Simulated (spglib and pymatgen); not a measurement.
A powder of NdSnPt is hexagonal.

Simulated powder pattern, Cu Kα, λ = 1.54184 Å (kinematic, ideal powder, no thermal factors, no anomalous dispersion; the 18 strongest lines at most, above 1 %, up to 2θ = 90°):

```json
[
 {"2θ (°)": "23.37", "I/Imax (%)": "18"},
 {"2θ (°)": "25.46", "I/Imax (%)": "12"},
 {"2θ (°)": "31.98", "I/Imax (%)": "72"},
 {"2θ (°)": "34.83", "I/Imax (%)": "100"},
 {"2θ (°)": "36.04", "I/Imax (%)": "32"},
 {"2θ (°)": "41.07", "I/Imax (%)": "44"},
 {"2θ (°)": "42.36", "I/Imax (%)": "42"},
 {"2θ (°)": "43.86", "I/Imax (%)": "28"},
 {"2θ (°)": "47.79", "I/Imax (%)": "9.1"},
 {"2θ (°)": "54.91", "I/Imax (%)": "9.7"},
 {"2θ (°)": "58.02", "I/Imax (%)": "16"},
 {"2θ (°)": "61.64", "I/Imax (%)": "27"},
 {"2θ (°)": "64.80", "I/Imax (%)": "11"},
 {"2θ (°)": "65.75", "I/Imax (%)": "32"},
 {"2θ (°)": "74.75", "I/Imax (%)": "11"},
 {"2θ (°)": "75.72", "I/Imax (%)": "9.2"},
 {"2θ (°)": "81.55", "I/Imax (%)": "12"},
 {"2θ (°)": "85.26", "I/Imax (%)": "7.2"}
]
```

Q: What lattice and cell parameters give these lines?

A: Centring P, a = b = 7.6134 Å, c = 4.1286 Å, α = β = 90.00°, γ = 120.00°. Lines: 23.37° (1 1 -2 0), 25.46° (1 0 -1 1), 31.98° (1 1 -2 1), 34.83° (2 0 -2 1), 36.04° (2 1 -3 0), 41.07° (3 0 -3 0), 42.36° (2 1 -3 1), 43.86° (0002), 47.79° (2 2 -4 0), 54.91° (3 1 -4 1), 58.02° (2 1 -3 2), 61.64° (3 0 -3 2), 64.80° (4 1 -5 0), 65.75° (3 2 -5 1), 74.75° (2 0 -2 3), 75.72° (5 0 -5 1), 81.55° (4 1 -5 2), 85.26° (5 1 -6 1). The structure behind the pattern has space group P-62m (No. 189); the lines alone need not fix it.

The structure is the DFT-relaxed one (GGA, GGA+U or r2SCAN) of Materials Project entry mp-21111. By spglib and pymatgen, symprec 0.01 Å.
